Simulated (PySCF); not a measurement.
Gas-phase reaction: 2 GaH3 + 2 Ga2O = 6 GaH + O2

Energies from PySCF, thermal terms from the rigid-rotor harmonic-oscillator model, ideal gas at 1 bar. † marks an energy on the PBE0/def2-TZVP geometry and frequencies. MP2 and CCSD(T) freeze the core. Open shells (unrestricted): O2 (multiplicity 3); the rest are closed-shell singlets. B3LYP is the form with VWN-RPA correlation. Ga: all electrons, no relativistic terms. GaH3, GaH: computed as isolated molecules; such fragments, hydroxides, amides, oligomers or adducts are transient or little studied in the gas. MP2 isn't extrapolated to the basis-set limit. CCSD(T) isn't extrapolated to the basis-set limit.

```csv
level,"ΔH°(298 K), kJ"
B3LYP/def2-TZVP†,(withheld)
CCSD(T)/def2-TZVPP†,1196
HF/def2-TZVP†,(withheld)
MP2/def2-SVP†,1252
MP2/def2-TZVPP†,1301
r2SCAN/def2-TZVP†,1205
ωB97M-V/def2-TZVP†,(withheld)
```

Q: Fill in the missing entries.

A: 
- B3LYP/def2-TZVP†, ΔH°(298 K), kJ: 1107
- HF/def2-TZVP†, ΔH°(298 K), kJ: 1023
- ωB97M-V/def2-TZVP†, ΔH°(298 K), kJ: 1163
